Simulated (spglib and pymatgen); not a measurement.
**Na2H2Pd structure problem**

Space group I4/mmm (No. 139); a = 3.5258 Å, b = 3.5258 Å, c = 11.2537 Å, α = 90.00°, β = 90.00°, γ = 90.00°

```tsv
atom	site	symmetry	x	y	z
Na	4e	4mm	0.0000	0.0000	0.3597
H	4e	4mm	0.0000	0.0000	0.1499
Pd	2a	4/mmm	0.0000	0.0000	0.0000
```

### Question
List the strongest reflections for Cu Kα radiation (λ = 1.54184 Å).

### Answer
Simulated powder pattern, Cu Kα, λ = 1.54184 Å (kinematic, ideal powder, no thermal factors, no anomalous dispersion; the 30 strongest lines at most, above 1 %, up to 2θ = 90°):

| 2θ (°) | d (Å) | I/Imax (%) | hkl |
|---|---|---|---|
| 15.75 | 5.627 | 78 | (002) |
| 26.49 | 3.365 | 61 | (101) |
| 31.81 | 2.813 | 5.4 | (004) |
| 34.92 | 2.569 | 100 | (103) |
| 36.02 | 2.493 | 54 | (110) |
| 39.54 | 2.279 | 31 | (112) |
| 47.95 | 1.897 | 27 | (105) |
| 48.54 | 1.876 | 8.1 | (006) |
| 48.81 | 1.866 | 6.5 | (114) |
| 51.86 | 1.763 | 18 | (200) |
| 54.55 | 1.682 | 12 | (202) |
| 59.17 | 1.562 | 12 | (211) |
| 61.91 | 1.499 | 15 | (116) |
| 62.14 | 1.494 | 3.2 | (204) |
| 63.61 | 1.463 | 3.0 | (107) |
| 64.06 | 1.454 | 31 | (213) |
| 66.46 | 1.407 | 3.2 | (008) |
| 73.31 | 1.291 | 14 | (215) |
| 73.76 | 1.285 | 8.4 | (206) |
| 76.40 | 1.247 | 5.0 | (220) |
| 77.99 | 1.225 | 7.9 | (118) |
| 78.61 | 1.217 | 3.9 | (222) |
| 81.71 | 1.178 | 4.4 | (109) |
| 82.53 | 1.169 | 2.3 | (301) |
| 85.13 | 1.140 | 1.5 | (224) |
| 86.44 | 1.126 | 2.9 | (217) |
| 86.85 | 1.122 | 6.5 | (303) |
| 87.49 | 1.115 | 7.0 | (310) |
| 89.03 | 1.100 | 5.7 | (208) |
| 89.64 | 1.094 | 5.9 | (312) |

Coordinates from mp-23954 of the Materials Project (computed, not measured). Analysis: spglib and pymatgen, 0.01 Å.
